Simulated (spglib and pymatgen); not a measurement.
# V₃Fe in Pm-3n

Space group Pm-3n (No. 223); a = 4.619 Å, b = 4.619 Å, c = 4.619 Å, α = 90.00°, β = 90.00°, γ = 90.00°

```
atom  site  symmetry       x       y       z
----  ----  --------  ------  ------  ------
V       6c     -4m.2  0.0000  0.5000  0.2500
Fe      2a      m-3.  0.0000  0.0000  0.0000
```

Problem. How many optical modes are there at Γ, of which symmetry, and which show in IR and Raman spectra?

Solution. Point group m-3m, 8 atoms in the primitive cell, 24 modes. Γ = A2g + Eg + T1g + T2g + 3T1u + 2T2u. Acoustic: T1u. IR active: 2T1u. Raman active: Eg + T2g. Silent: A2g + T1g + 2T2u. (Labels as in phonopy's character tables, standard setting.)

Structure: Materials Project mp-1079399, relaxed with DFT. (spglib and pymatgen; tolerance 0.01 Å.)
